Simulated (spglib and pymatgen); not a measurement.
Space group Im-3 (No. 204); a = 7.5071 Å, b = 7.5071 Å, c = 7.5071 Å, α = 90.00°, β = 90.00°, γ = 90.00°

```csv
atom,site,symmetry,x,y,z
Mn,6b,mmm..,0.0000,0.0000,0.5000
Mn,8c,.-3.,0.2500,0.2500,0.2500
Cd,2a,m-3.,0.0000,0.0000,0.0000
O,24g,m..,0.0000,0.1793,0.3094
```

Expand the sites to the full conventional cell.

40 atoms, in fractional coordinates:

```csv
atom,x,y,z
Mn,0.0000,0.0000,0.5000
Mn,0.0000,0.5000,0.0000
Mn,0.0000,0.5000,0.5000
Mn,0.5000,0.0000,0.0000
Mn,0.5000,0.0000,0.5000
Mn,0.5000,0.5000,0.0000
Mn,0.2500,0.2500,0.2500
Mn,0.2500,0.2500,0.7500
Mn,0.2500,0.7500,0.2500
Mn,0.2500,0.7500,0.7500
Mn,0.7500,0.2500,0.2500
Mn,0.7500,0.2500,0.7500
Mn,0.7500,0.7500,0.2500
Mn,0.7500,0.7500,0.7500
Cd,0.0000,0.0000,0.0000
Cd,0.5000,0.5000,0.5000
O,0.0000,0.1793,0.3094
O,0.0000,0.1793,0.6906
O,0.0000,0.8207,0.3094
O,0.0000,0.8207,0.6906
O,0.1793,0.3094,0.0000
O,0.1793,0.6906,0.0000
O,0.1906,0.5000,0.3207
O,0.1906,0.5000,0.6793
O,0.3094,0.0000,0.1793
O,0.3094,0.0000,0.8207
O,0.3207,0.1906,0.5000
O,0.3207,0.8094,0.5000
O,0.5000,0.3207,0.1906
O,0.5000,0.3207,0.8094
O,0.5000,0.6793,0.1906
O,0.5000,0.6793,0.8094
O,0.6793,0.1906,0.5000
O,0.6793,0.8094,0.5000
O,0.6906,0.0000,0.1793
O,0.6906,0.0000,0.8207
O,0.8094,0.5000,0.3207
O,0.8094,0.5000,0.6793
O,0.8207,0.3094,0.0000
O,0.8207,0.6906,0.0000
```

The structure is the DFT-relaxed one (GGA, GGA+U or r2SCAN) of Materials Project entry mp-1105241. Analysis: spglib and pymatgen, 0.01 Å.
